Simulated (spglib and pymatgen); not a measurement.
Yb5Zr3(Ni4As3)4: hexagonal, a = 12.7406 Å, b = 12.7406 Å, c = 3.9032 Å, α = 90.00°, β = 90.00°, γ = 120.00°.

### Question
Give the spacings of the planes (121) and (3 -1 -2) and the angle between them.

### Answer
d(121) = 2.850 Å, d(3 -1 -2) = 1.768 Å, angle between normals 121.1°; both lie in the zone [-3 5 -7].

### Question
Compute d for (130) and (031) and their interplanar angle.

### Answer
d(130) = 3.060 Å, d(031) = 2.677 Å, angle between normals 45.0°; both lie in the zone [3 -1 3].

### Question
Give the spacings of the planes (3 -1 0) and (-2 0 3) and the angle between them.

### Answer
d(3 -1 0) = 4.170 Å, d(-2 0 3) = 1.266 Å, angle between normals 102.5°; both lie in the zone [-3 -9 -2].

Coordinates from mp-1202354 of the Materials Project (computed, not measured). (spglib and pymatgen; tolerance 0.01 Å.)
